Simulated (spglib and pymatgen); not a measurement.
Li₃Fe₂CoO₆ in C2/m

Space group C2/m (No. 12); a = 5.0745 Å, b = 8.7913 Å, c = 5.1455 Å, α = γ = 90.00°, β = 109.10°

| atom | site | symmetry | x | y | z |
|---|---|---|---|---|---|
| Li | 4g | 2 | 0.0000 | 0.3404 | 0.0000 |
| Li | 2a | 2/m | 0.0000 | 0.0000 | 0.0000 |
| Fe | 4h | 2 | 0.5000 | 0.3329 | 0.5000 |
| Co | 2d | 2/m | 0.0000 | 0.5000 | 0.5000 |
| O | 4i | m | 0.2531 | 0.0000 | 0.7245 |
| O | 8j | 1 | 0.2640 | 0.1607 | 0.2734 |

Question: Decompose the zone-centre vibrations into irreducible representations and say which are IR or Raman active.

Answer: Point group 2/m, 12 atoms in the primitive cell, 36 modes. Γ = 7Ag + 8Bg + 8Au + 13Bu. Acoustic: Au + 2Bu. IR active: 7Au + 11Bu. Raman active: 7Ag + 8Bg. Silent: none. (Labels as in phonopy's character tables, standard setting.)

Coordinates from mp-1222513 of the Materials Project (computed, not measured). Worked out with spglib and pymatgen to 0.01 Å.
